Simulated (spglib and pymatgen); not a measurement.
**Sr₃RuN₃: one structure**

Sr3RuN3: hexagonal, a = 7.7799 Å, b = 7.7799 Å, c = 5.2968 Å, α = 90.00°, β = 90.00°, γ = 120.00°.

### Question
Compute d for (213) and (2 1 -1) and their interplanar angle.

### Answer
d(213) = 1.451 Å, d(2 1 -1) = 2.295 Å, angle between normals 80.9°; both lie in the zone [-1 2 0].

### Question
Give the spacings of the planes (233) and (201) and the angle between them.

### Answer
d(233) = 1.163 Å, d(201) = 2.843 Å, angle between normals 30.3°; both lie in the zone [3 4 -6].

### Question
Give the spacings of the planes (113) and (-2 -1 3) and the angle between them.

### Answer
d(113) = 1.608 Å, d(-2 -1 3) = 1.451 Å, angle between normals 58.9°; both lie in the zone [6 -9 1].

Coordinates from mp-1029750 of the Materials Project (computed, not measured). Worked out with spglib and pymatgen to 0.01 Å.
